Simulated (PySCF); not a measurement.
CH₆AlAsO, SMILES [AlH]([O]C)[AsH2]. Atoms are numbered in the order given.

```xyz
10

Al    -0.9178    -0.3366     0.0509
As     0.7803     1.3081     0.4673
H      1.7675     0.2329     0.8888
H      0.2696     1.5303     1.8830
H     -2.4352    -0.1880     0.4889
O     -0.4442    -1.7053    -0.8378
C     -1.0423    -2.8588    -1.3540
H     -0.9183    -2.8996    -2.4507
H     -0.5675    -3.7620    -0.9313
H     -2.1260    -2.9106    -1.1333
```

The structure is a stationary point at ωB97X-D3(BJ)/def2-SVP. The structure was generated by enumeration; whether it is a known compound was not checked. One conformer was computed; it need not be the lowest.

Level of theory: IEF-PCM-PBE0/def2-SVP (PySCF 2.14.0).

The values are the electrostatic part of the solvation free energy, E(continuum) − E(gas) at the gas-phase geometry, in a cavity of scaled van der Waals radii (PySCF's table); cavitation and dispersion terms are not included. A continuum can't describe solvent molecules that bind to the metal. In vacuum the orbital gap is 6.26 eV. The dipole moment in vacuum is 1.36 D.

Q: Estimate the values in water (ε = 78.36), N,N-dimethylformamide (ε = 37.22), benzene (ε = 2.27). (An estimate is asked for; the answer gives what the named calculation found.)

A: 
```csv
solvent,ε,ΔG(elec) (kcal/mol),dipole (D),gap (eV)
water,78.36,-4.5,1.86,6.61
"N,N-dimethylformamide",37.22,-4.3,1.84,6.60
benzene,2.27,-1.9,1.55,6.40
```
